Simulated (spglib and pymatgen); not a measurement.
CsHoO2 in P6₃/mmc

Space group P6₃/mmc (No. 194); a = b = 3.511 Å, c = 13.656 Å, α = β = 90.00°, γ = 120.00°

```tsv
atom	site	symmetry	x	y	z
Cs	2d	-6m2	0.6667	0.3333	0.2500
Ho	2a	-3m.	0.0000	0.0000	0.0000
O	4f	3m.	0.3333	0.6667	0.0817
```

Q: How many optical modes are there at Γ, of which symmetry, and which show in IR and Raman spectra?

A: Point group 6/mmm, 8 atoms in the primitive cell, 24 modes. Γ = A1g + 2B1g + E1g + 2E2g + 3A2u + 2B2u + 3E1u + 2E2u. Acoustic: A2u + E1u. IR active: 2A2u + 2E1u. Raman active: A1g + E1g + 2E2g. Silent: 2B1g + 2B2u + 2E2u. (Labels as in phonopy's character tables, standard setting.)

The structure is the DFT-relaxed one (GGA, GGA+U or r2SCAN) of Materials Project entry mp-754154. Analysis: spglib and pymatgen, 0.01 Å.
